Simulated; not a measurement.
# SiPb2 (model cell, started as cuprite): from the cell to its phonons, part 2 of 2

Wanted: phonon frequencies of SiPb2 (model cell, started as cuprite) and what follows from them.

DFT PBE, scalar-relativistic, plane waves, PAW.

So far. Step 4 (Relaxing to small forces for the phonons): The forces vanish by symmetry and the pressure is -0.002 GPa, within the tolerances set. The cell now holds 38.73 Å³/atom. The relaxed cell has a = 6.148 Å (conventional setting).

The structure was built from a prototype and need not be the compound's stable phase.

**5. Modes at Γ**

The zone centre comes first: it holds the modes that light can see, as far as symmetry allows. No field response is asked, since the mesh shows no gap.

The input, input.yaml:

```yaml
crystal:
  lattice:
    - [6.1481006399, 0.0, 0.0]
    - [0.0, 6.1481006399, 0.0]
    - [0.0, 0.0, 6.1481006399]
  atoms:
    - { symbol: Si, position: [0.0, 0.0, 0.0] }
    - { symbol: Si, position: [0.5, 0.5, 0.5] }
    - { symbol: Pb, position: [0.25, 0.25, 0.25] }
    - { symbol: Pb, position: [0.75, 0.75, 0.25] }
    - { symbol: Pb, position: [0.75, 0.25, 0.75] }
    - { symbol: Pb, position: [0.25, 0.75, 0.75] }
kpoints:
  mp_grid: { grid: [6, 6, 6] }
hamiltonian:
  xc: pbe
scf:
  occupations: { method: methfessel_paxton, width: 0.2 }
output:
  eigenvalues: true
phonons:
  method: dfpt
```

The run is started by

```bash
$ dft run input.yaml --threads 8 --pin off --max-ram 14336MiB --backend cpu --events-out ev --progress --plain --runs-dir out
```

Numbers of over 12 decimals in the logs are rounded to 6 here.

What it wrote:

```text
[...]
Crystal: 6 atoms, lattice volume = 232.393 Å³
Basis set: ecut = 420 eV, 4553 PW (Γ), exchange–correlation on 96×96×96 points (8 copies of the dense FFT grid, shifted against one another)
Bands: 39, of which v1, the nominal top of the filled ones, is band 32 counted from 1 (31 counted from 0)
Symmetry: 48 space group operations
k-points: 68 of 216 (irreducible under 2 space group operations, time reversal used)
[...]
SCF iter   1: F=—  HF=-48892.348699 eV  |F-HF|=—  |Δ(HF+E_count)|=         —  Δρ=2.13e-3  dr2=2.36e-2  ethr=1.77e-3  ⟨swp⟩=10.8  Hψ=12917  notcnv=0
[...]
SCF iter  11: F=-48892.351536 eV  HF=-48892.351536 eV  |F-HF|=0.00e0  |Δ(HF+E_count)|=  1.46e-11  S|Δr|=    0.00e0  Δρ=1.53e-8  dr2=7.71e-13  ethr=1.00e-12  ⟨swp⟩=11.5  Hψ=14668  notcnv=0
SCF 1 converged in 11 iterations: F = -48892.351536 eV  dr2 = 7.71e-13
[...]
DFPT response loops at Γ: preconditioner auto → Kerker (q_TF=auto, 2.201 Å⁻¹) (partly filled bands, converged f_vac=0.000); β = 1.00, the filter's whole step (`scf.mixing.beta` (0.50) is not read by the response loops under this deck's `scf.mixing.preconditioner`; to damp them name `kerker` or `kerker_dos`, under which they read `scf.mixing.beta`, and type it under 1.00, their step now; both keys bind the ground state too); Broyden in place of MSR1
SCF converged after 11 iterations
[...]
Free energy (F): -48892.351536 eV
[...]
Internal energy: -48892.352779 eV  (E = F + TS)
E sigma→0 (E₀):  -48892.351846 eV
Entropy (-TS):   0.001243 eV (0.207 meV/atom)
Fermi energy:    5.563664 eV
[...]
--- Band table (eV; the first three rows and the last of 68) ---
  k-point 0: bands = [... 28 lower, 2.9003, 3.8764, 3.8764, 6.7462, 6.7462, 6.7462, 6.7621, 6.7621, ... 3 higher]
  k-point 1: bands = [... 28 lower, 3.7456, 3.9922, 4.0474, 6.1619, 6.1619, 6.3512, 6.7946, 7.2252, ... 3 higher]
  k-point 2: bands = [... 28 lower, 4.3345, 4.5046, 4.7091, 5.5989, 5.8984, 5.8984, 6.6152, 6.7139, ... 3 higher]
  k-point 67: bands = [... 28 lower, 2.8918, 5.4460, 5.4460, 5.4460, 7.3157, 7.3157, 7.3157, 7.4999, ... 3 higher]
--- Phonons (Γ-DFPT): 2 representative perturbations + reference, on 68 of 216 k-points (Σ response iterations 7) ---
  k mesh reduced under 2 symmetry operations, with k and −k counted as one. Each operation leaves every solved perturbation unchanged. A smaller set is not used because it would not reduce the number of displacements times k-points to solve
  ASR residual: 1.501e-5 → 0.000e0 eV/Å²; symmetrization residual: 3.834e-6 eV/Å²
  ASR residual per site (eV/Å²): 1.22e-5 1.22e-5 1.50e-5 1.50e-5 1.50e-5 1.50e-5
  Γ frequencies (cm⁻¹): -57.62 -57.62 -57.62 -47.14 -47.14 -47.14 -44.83 -44.83 0.00 0.00 0.00 110.34 195.26 195.26 195.26 247.62 247.62 247.62
  non-analytic LO–TO correction: not included (Born effective charges unavailable; polar crystals: no LO–TO splitting at Γ)
```

The job ended after 58 s (8 threads of Arm Neoverse N1, shared host; peak memory 2.6 GiB).

This step gave:

```yaml
sum_rule_residual_before_enforcement: 1.50e-5 eV/Å²
point_group: m-3m
highest_optical_mode_at_the_zone_centre_no_lo_to_term: 247.6 cm⁻¹
lowest_optical_zone_centre_mode: -57.62 cm⁻¹
```

Patterns of degenerate modes are one choice out of their space. Modes at Γ, with each element's share of the kinetic energy (negative means imaginary):

| mode | frequency (cm⁻¹) | symmetry | Si % | Pb % |
| --- | --- | --- | --- | --- |
| 1 | -57.6 | T1u | 17 | 83 |
| 2 | -57.6 | T1u | 17 | 83 |
| 3 | -57.6 | T1u | 17 | 83 |
| 4 | -47.1 | T2u | 0 | 100 |
| 5 | -47.1 | T2u | 0 | 100 |
| 6 | -47.1 | T2u | 0 | 100 |
| 7 | -44.8 | Eu | 0 | 100 |
| 8 | -44.8 | Eu | 0 | 100 |
| 9 | 0.0 | acoustic | 6 | 94 |
| 10 | 0.0 | acoustic | 6 | 94 |
| 11 | 0.0 | acoustic | 6 | 94 |
| 12 | 110.3 | A2u | 0 | 100 |
| 13 | 195.3 | T2g | 100 | 0 |
| 14 | 195.3 | T2g | 100 | 0 |
| 15 | 195.3 | T2g | 100 | 0 |
| 16 | 247.6 | T1u | 77 | 23 |
| 17 | 247.6 | T1u | 77 | 23 |
| 18 | 247.6 | T1u | 77 | 23 |

Displacements in mode 2 (-57.6 cm⁻¹), the largest set to 1:
```
Si1 -0.05  1.00 -0.44
Si2 -0.05  1.00 -0.44
Pb3  0.23 -0.26  0.42
Pb4  0.58  0.09 -0.36
Pb5 -0.58  0.13 -0.39
Pb6 -0.22 -0.23  0.45
```

Displacements in mode 15 (195.3 cm⁻¹), the largest set to 1:
```
Si1 -0.60 -0.33 -1.00
Si2  0.60  0.33  1.00
Pb3  0.00  0.00  0.00
Pb4  0.00  0.00  0.00
Pb5  0.00  0.00  0.00
Pb6  0.00  0.00  0.00
```

Before it was imposed, the acoustic sum rule was missed by 1.5e-5 eV/Å². Small misses are needed for a sound result but don't prove that mesh and cutoff are converged. The lowest optical mode is imaginary, 57.6i cm⁻¹, so the energy falls along it.

**6. Phonons on a q mesh**

Stability and thermal properties need the whole zone. Linear response on a 2×2×2 q mesh gives force constants as far as a supercell of that size would.

Edit input.yaml of step 5 so:

```diff
@@ -22 +22,8 @@
   method: dfpt
+  qmesh: [2, 2, 2]
+  temperatures: { t_max: 1000, t_step: 50 }
+  qpath:
+    path:
+      - [[0.0, 0.0, 0.0], [0.0, 0.5, 0.0], [0.5, 0.5, 0.0], [0.0, 0.0, 0.0], [0.5, 0.5, 0.5], [0.0, 0.5, 0.0]]
+      - [[0.5, 0.5, 0.5], [0.5, 0.5, 0.0]]
+    npoints: 10
```

What it wrote:

```text
Warning: phonons: the dynamical matrix that this run interpolates holds no multipole term above the dipole-dipole one, and a site of this crystal is no centre of inversion, so its interpolated transverse optical and acoustic branches and sound speeds can stay off near Gamma, and the density of states and the thermodynamics with them. What a run solves at a wave vector of phonons.qpoints, Gamma apart, where the deck admits one, is free of this, and under fd what a larger phonons.supercell samples
[...]
Crystal: 6 atoms, lattice volume = 232.393 Å³
Basis set: ecut = 420 eV, 4553 PW (Γ), exchange–correlation on 96×96×96 points (8 copies of the dense FFT grid, shifted against one another)
Bands: 39, of which v1, the nominal top of the filled ones, is band 32 counted from 1 (31 counted from 0)
Symmetry: 48 space group operations
k-points: 20 of 216
[...]
SCF iter   1: F=—  HF=-48892.348567 eV  |F-HF|=—  |Δ(HF+E_count)|=         —  Δρ=2.13e-3  dr2=2.37e-2  ethr=1.77e-3  ⟨swp⟩=11.0  Hψ=3740  notcnv=0
[...]
SCF iter  11: F=-48892.351536 eV  HF=-48892.351536 eV  |F-HF|=3.64e-11  |Δ(HF+E_count)|=  2.91e-11  S|Δr|=    0.00e0  Δρ=1.43e-8  dr2=7.08e-13  ethr=1.00e-12  ⟨swp⟩=11.8  Hψ=4312  notcnv=0
SCF 1 converged in 11 iterations: F = -48892.351536 eV  dr2 = 7.08e-13
[...]
SCF iter   7: F=-48892.351536 eV  HF=-48892.351536 eV  |F-HF|=2.18e-11  |Δ(HF+E_count)|=    0.00e0  S|Δr|=    0.00e0  Δρ=3.25e-8  dr2=6.37e-12  ethr=1.00e-12  ⟨swp⟩=4.5  Hψ=2415  notcnv=0
SCF 2 converged in 7 iterations: F = -48892.351536 eV  dr2 = 6.37e-12
[...]
phonons: the bands overlap, so this run is a metal and interpolates without the dipole-dipole term. If the crystal is really an insulator or semiconductor, its LO-TO splitting is missing
NSCF: frozen V_eff on 20 k-points
[...]
DFPT response loops at q = (0, 0, 0) (fractional): preconditioner auto → Kerker (q_TF=auto, 2.201 Å⁻¹) (partly filled bands, converged f_vac=0.000); β = 1.00, the filter's whole step (`scf.mixing.beta` (0.50) is not read by the response loops under this deck's `scf.mixing.preconditioner`; to damp them name `kerker` or `kerker_dos`, under which they read `scf.mixing.beta`, and type it under 1.00, their step now; both keys bind the ground state too); Broyden in place of MSR1
[...]
SCF converged after 11 iterations
[...]
Free energy (F): -48892.351536 eV
[...]
Internal energy: -48892.352779 eV  (E = F + TS)
E sigma→0 (E₀):  -48892.351846 eV
Entropy (-TS):   0.001243 eV (0.207 meV/atom)
Fermi energy:    5.563664 eV
[...]
--- Band table (eV; the first three rows and the last of 20) ---
  k-point 0: bands = [... 28 lower, 2.9003, 3.8764, 3.8764, 6.7462, 6.7462, 6.7462, 6.7621, 6.7621, ... 3 higher]
  k-point 1: bands = [... 28 lower, 3.7456, 3.9922, 4.0474, 6.1619, 6.1619, 6.3512, 6.7946, 7.2252, ... 3 higher]
  k-point 2: bands = [... 28 lower, 4.3345, 4.5046, 4.7091, 5.5989, 5.8984, 5.8984, 6.6152, 6.7139, ... 3 higher]
  k-point 19: bands = [... 28 lower, 2.8918, 5.4460, 5.4460, 5.4460, 7.3157, 7.3157, 7.3157, 7.4999, ... 3 higher]
--- Phonons (Γ-DFPT): 2 representative perturbations + reference (Σ response iterations 7) ---
  ASR residual: 1.076e-5 → 0.000e0 eV/Å²; symmetrization residual: 2.628e-6 eV/Å²
  ASR residual per site (eV/Å²): 8.23e-6 8.23e-6 1.08e-5 1.08e-5 1.08e-5 1.08e-5
[...]
--- Phonons (arbitrary-q DFPT): 4 irreducible q on the 2×2×2 mesh ---
  q = [0.0000, 0.0000, 0.0000] (star 1, of the zone-centre solve; hermiticity 1.20e-6, symmetrization 7.06e-12): -57.62 -57.62 -57.62 -47.14 -47.14 -47.14 -44.83 -44.83 -0.00 0.00 0.00 110.34 195.26 195.26 195.26 247.62 247.62 247.62
  q = [0.0000, 0.0000, -0.5000] (star 3, 4 solved perturbations in 284 linear systems a pass and spin channel, the states on 112 of 216 k-point pairs; hermiticity 2.35e-6, symmetrization 2.29e-12): -56.76 -56.76 -51.26 -51.26 -48.31 -48.31 -38.02 -38.02 -26.06 -26.06 66.03 66.03 173.37 173.37 233.23 233.23 260.55 260.55
[...]
sum rule: each row above includes the acoustic sum rule's correction from the zone centre's row sums; it moved no ω² by more than (0.28 cm⁻¹)²
  mesh force constants: q→R imaginary residual 3.04e-17; ASR residual 1.076e-5 → 0.000e0 eV/Å²; symmetrization residual 4.885e-15 eV/Å²
  interpolated dispersion: 62 rows × 18 modes
  density of states and harmonic sums: on the 10×10×10 q-mesh, interpolated from the force constants of a 2×2×2 supercell (no non-analytic term)
  largest difference from the sums on the solved wave vectors: F 7.66e-2 eV, S 9.57e-5 and C_V 2.04e-5 eV/K
  zero-point energy: 0.090365 eV/cell   skipped modes (ω ≤ 0): 565, of them read as no rigid motion or as one in doubt: 562 (1.002e1 modes/cell left out, lowest -67.89 cm⁻¹)   left out of the sums: 5.57e-1 of the cell's modes: C_V's classical limit lies that fraction below 3 k_B per atom; for a crystal, a wire or a layer, F and S can be off by more, and a phonons.interpolated_qmesh denser along its periods is the remedy for the sampling
```

Run time: 4.6 min. Hardware: 8 threads; peak memory 3.1 GiB.

This step gave:

```yaml
sum_rule_residual_before_enforcement: 1.08e-5 eV/Å²
lowest_frequency_on_the_path: -67.89 cm⁻¹
highest_frequency_on_the_path_or_at_a_solved_wavevector: 262.3 cm⁻¹
lowest_mode_on_the_q_mesh_acoustic_modes_at_gamma_apart: -67.89 cm⁻¹
```

Frequencies (cm⁻¹) solved at each irreducible wavevector; negative means imaginary. Frequencies by wavevector, by row:

| q in reciprocal lattice units | star | mode 1 | mode 2 | mode 3 | mode 4 | mode 16 | mode 17 | mode 18 |
| --- | --- | --- | --- | --- | --- | --- | --- | --- |
| 0 0 0 | 1 | -57.6 | -57.6 | -57.6 | -47.1 | 247.6 | 247.6 | 247.6 |
| 0 0 -0.5 | 3 | -56.8 | -56.8 | -51.3 | -51.3 | 233.2 | 260.6 | 260.6 |
| 0 -0.5 -0.5 | 3 | -56.7 | -56.7 | -51.5 | -51.5 | 224.8 | 257.2 | 257.2 |
| -0.5 -0.5 -0.5 | 1 | -67.9 | -67.9 | -67.9 | -38.8 | 247.2 | 247.2 | 247.2 |

Interpolated from a 2×2×2 q mesh. The phonon branches at the labelled points (cm⁻¹):

| point | branch 1 | branch 2 | branch 3 | branch 4 | branch 15 | branch 16 | branch 17 | branch 18 |
| --- | --- | --- | --- | --- | --- | --- | --- | --- |
| Γ | -58 | -58 | -58 | -47 | 195 | 248 | 248 | 248 |
| halfway | -54 | -54 | -52 | -51 | 211 | 245 | 255 | 255 |
| X | -57 | -57 | -51 | -51 | 233 | 233 | 260 | 260 |
| halfway | -57 | -57 | -51 | -51 | 226 | 226 | 260 | 260 |
| M | -57 | -57 | -52 | -52 | 225 | 225 | 257 | 257 |
| halfway | -55 | -54 | -54 | -50 | 205 | 244 | 254 | 260 |
| Γ | -58 | -58 | -58 | -47 | 195 | 248 | 248 | 248 |
| halfway | -60 | -60 | -48 | -48 | 194 | 252 | 254 | 254 |
| R | -68 | -68 | -68 | -39 | 210 | 247 | 247 | 247 |
| halfway | -65 | -60 | -49 | -49 | 208 | 242 | 253 | 260 |
| X | -57 | -57 | -51 | -51 | 233 | 233 | 260 | 260 |
| jump to R | -68 | -68 | -68 | -39 | 210 | 247 | 247 | 247 |
| halfway | -65 | -65 | -58 | -44 | 213 | 240 | 254 | 254 |
| M | -57 | -57 | -52 | -52 | 225 | 225 | 257 | 257 |

Tetrahedra on a 10×10×10 mesh, mean over bins of 5 cm-1. Interpolated from a 2×2×2 q mesh. Table of phonon density of states by wavenumber; read off at these points:

| wavenumber (cm⁻¹) | phonon density of states (1/cm⁻¹/cell) |
| --- | --- |
| -68 | 0.0300 |
| -58 | 0.237 |
| -48 | 0.437 |
| -42 | 0.334 |
| -32 | 8.7e-4 |
| -22 | 0.247 |
| -12 | 0.0411 |
| 2 | 0.00127 |
| 12 | 0.00415 |
| 22 | 0.00871 |
| 32 | 0.0149 |
| 48 | 0.0343 |
| 58 | 0.0202 |
| 68 | 0.00852 |
| 82 | 0.0444 |
| 92 | 0.0213 |
| 102 | 0.0112 |
| 112 | 2.4e-4 |
| 128 | 0 |
| 138 | 0 |
| 148 | 0 |
| 162 | 0 |
| 172 | 0.0194 |
| 178 | 0.130 |
| 182 | 0.107 |
| 192 | 0.0344 |
| 208 | 0.0563 |
| 218 | 0.0346 |
| 228 | 0.0128 |
| 238 | 0.0515 |
| 252 | 0.114 |
| 258 | 0.215 |
| 262 | 0.0620 |

The partial phonon density of states has structure finer than the step of the table below, so its rows give means over 10 cm⁻¹, whole bins alone (the curve runs from -77.6 to 280 cm⁻¹). Peaks (cm⁻¹: height): Pb -48.4: 0.397, -21.5: 0.159; Si -23.7: 0.0199, 178.6: 0.111, 207.8: 0.0463, 257.3: 0.149.

Phonopy on the run's constants, 9x9x9 mesh, Gaussian sigma 2.6 cm-1. Interpolated from a 2×2×2 q mesh. The partial phonon density of states by wavenumber; means over each step; values in 1/cm⁻¹/cell:

| wavenumber (cm⁻¹) | Pb | Si |
| --- | --- | --- |
| -70 | 0.0198 | 0.00265 |
| -60 | 0.141 | 0.0120 |
| -50 | 0.334 | 0.0104 |
| -40 | 0.255 | 0.00330 |
| -30 | 0.0528 | 0.00414 |
| -20 | 0.119 | 0.0142 |
| -10 | 0.0280 | 0.00254 |
| 0 | 0.00285 | 2.7e-4 |
| 10 | 0.00424 | 5.1e-4 |
| 20 | 0.00578 | 8.5e-4 |
| 30 | 0.0120 | 0.00202 |
| 40 | 0.0201 | 0.00382 |
| 50 | 0.0256 | 0.00495 |
| 60 | 0.0144 | 0.00267 |
| 70 | 0.0169 | 0.00292 |
| 80 | 0.0324 | 0.00516 |
| 90 | 0.0221 | 0.00280 |
| 100 | 0.0131 | 9.8e-4 |
| 110 | 0.00430 | 1.3e-4 |
| 120 | 6.2e-5 | 3.5e-7 |
| 130 | 0 | 0 |
| 140 | 0 | 0 |
| 150 | 0 | 0 |
| 160 | 0 | 5.3e-6 |
| 170 | 3.4e-4 | 0.0244 |
| 180 | 0.00162 | 0.0984 |
| 190 | 0.00112 | 0.0602 |
| 200 | 0.00276 | 0.0342 |
| 210 | 0.00521 | 0.0406 |
| 220 | 0.00400 | 0.0232 |
| 230 | 0.00416 | 0.0197 |
| 240 | 0.0101 | 0.0428 |
| 250 | 0.0204 | 0.0762 |
| 260 | 0.0258 | 0.101 |
| 270 | 7.9e-4 | 0.00320 |

Symmetry leaves 4 wavevectors to solve. The lowest mode among them, the acoustic zeros apart, lies at q = (-0.5, -0.5, -0.5) and is imaginary, 67.9i cm⁻¹, so the energy falls along it.

**7. Outcome**

```yaml
space_group_after_relaxation_within_0p01_a: Pn-3m
volume_per_atom: 38.7 Å³
electronic_character: no gap on this mesh
highest_optical_mode_at_the_zone_centre_no_lo_to_term: 248 cm⁻¹
lowest_optical_zone_centre_mode: -57.6 cm⁻¹
lowest_mode_on_the_q_mesh_acoustic_modes_at_gamma_apart: -67.9 cm⁻¹
highest_frequency_on_the_path_or_at_a_solved_wavevector: 262 cm⁻¹
imaginary_modes_on_the_2x2x2_q_mesh: yes
```

**Reading.** Modes are clearly imaginary (beyond 10i cm⁻¹) at 4 of the 4 irreducible wavevectors, most at q = (-0.5, -0.5, -0.5) (67.9i cm⁻¹), so this structure is not a minimum of the energy. The optical modes at Γ span -58 to 248 cm⁻¹ (negative means imaginary). The highest mode in this list at Γ, 247.6 cm⁻¹, is mostly motion of Si (77 % of the kinetic energy). With no gap, or one that is small against the smearing, the frequencies hang on the k mesh and the smearing, most of all near Kohn anomalies. Spin-orbit coupling is left out, which can matter for the heavy elements here. A phonon run warned that its eigensolver left some bands unconverged in a pass. The starting cell was built on a prototype and not taken from a measurement, so the phase need not exist. These are harmonic frequencies at zero temperature: anharmonic shifts, linewidths and thermal expansion are left out.

[Logs are printed without paths, hosts, clocks, repeated set-up lines and the standing remarks that a program may print on its own settings, such as how far it seeks lower states.]

[Hosts, paths, dates, database ids (printed as entryN), source tags and the programs' standing remarks are cut or masked in the printed files.]
